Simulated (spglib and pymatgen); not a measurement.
Eu(CuO2)2 in I4₁/a

Space group I4₁/a, origin choice 1 (No. 88); a = 5.763 Å, b = 5.763 Å, c = 9.621 Å, α = 90.00°, β = 90.00°, γ = 90.00°

```csv
atom,site,symmetry,x,y,z
Eu,4a,-4..,0.0000,0.0000,0.0000
Cu,8d,-1,0.2500,0.0000,0.3750
O,16f,1,0.2212,0.1444,0.2012
```

Q: State what symmetry allows for the dielectric, piezoelectric and elastic tensors.

A: 
| Item | Result |
|---|---|
| Point group | 4/m |
| Centre of inversion | yes |
| Chiral (Sohncke) group | no |
| Spontaneous polarisation | forbidden |
| Dielectric tensor | 2 independent; non-zero ε11, ε22, ε33 |
| Piezoelectric tensor | all zero |
| Elastic tensor | 7 independent; non-zero C11, C12, C13, C16, C22, C23, C26, C33, C44, C55, C66 |

(Cartesian frame: a along x, b in the xy plane; Voigt indices.)

The structure is the DFT-relaxed one (GGA, GGA+U or r2SCAN) of Materials Project entry mp-9418. (spglib and pymatgen; tolerance 0.01 Å.)
